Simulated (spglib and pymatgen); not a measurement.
```cif
data_Al9B12Eu3O36
_chemical_formula_sum 'Eu3 Al9 B12 O36'
_space_group_name_H-M_alt 'R32 :H'
_space_group_IT_number 155
_space_group_name_Hall 'R 3 2"'
_cell_length_a 9.38354
_cell_length_b 9.38354
_cell_length_c 7.39943
_cell_angle_alpha 90.000
_cell_angle_beta 90.000
_cell_angle_gamma 120.000
loop_
_atom_site_label
_atom_site_type_symbol
_atom_site_symmetry_multiplicity
_atom_site_Wyckoff_symbol
_atom_site_fract_x
_atom_site_fract_y
_atom_site_fract_z
_atom_site_occupancy
Eu1 Eu 3 a 0.00000 0.00000 0.00000 1
Al1 Al 9 d 0.00000 0.44338 0.00000 1
B1 B 3 b 0.00000 0.00000 0.50000 1
B2 B 9 e 0.44117 0.44117 0.50000 1
O1 O 9 e 0.85144 0.85144 0.50000 1
O2 O 9 e 0.59019 0.59019 0.50000 1
O3 O 18 f 0.18643 0.22071 0.19276 1
```

Compute the powder pattern for Co Kα radiation (λ = 1.79026 Å).

Simulated powder pattern, Co Kα, λ = 1.79026 Å (kinematic, ideal powder, no thermal factors, no anomalous dispersion; the 30 strongest lines at most, above 1 %, up to 2θ = 90°):

```
2θ (°)  d (Å)  I/Imax (%)                    hkl
------  -----  ----------  ---------------------
18.83   5.471          83             (1 0 -1 1)
22.00   4.692          51             (1 1 -2 0)
29.11   3.562          66             (0 2 -2 1)
30.83   3.367          29             (0 1 -1 2)
36.79   2.837          44             (2 1 -3 1)
38.20   2.736         100             (2 0 -2 2)
38.59   2.709          25             (3 0 -3 0)
44.52   2.363          44             (1 2 -3 2)
44.86   2.346          23             (2 2 -4 0)
48.41   2.183          25             (1 1 -2 3)
49.06   2.156          37             (1 3 -4 1)
54.38   1.959          16             (4 0 -4 1)
55.43   1.925          21             (3 1 -4 2)
58.79   1.824          18  (3 0 -3 3)+(0 3 -3 3)
59.36   1.808          17             (3 2 -5 1)
59.51   1.804         8.9             (1 0 -1 4)
60.35   1.781         9.1             (0 4 -4 2)
60.63   1.773          18             (4 1 -5 0)
63.55   1.700          27             (2 2 -4 3)
64.24   1.684          17             (0 2 -2 4)
65.05   1.665          17             (2 3 -5 2)
68.79   1.585         8.8             (2 1 -3 4)
73.07   1.504         8.8             (2 4 -6 1)
73.96   1.488         8.5             (5 0 -5 2)
76.88   1.440          12  (4 1 -5 3)+(1 4 -5 3)
77.38   1.432         8.7             (5 1 -6 1)
78.26   1.418         9.2             (4 2 -6 2)
85.82   1.315         8.0             (4 3 -7 1)
85.95   1.313         7.7             (3 2 -5 4)
86.93   1.301          14             (5 2 -7 0)
```

Structure: Materials Project mp-1019731, relaxed with DFT. (spglib and pymatgen; tolerance 0.01 Å.)
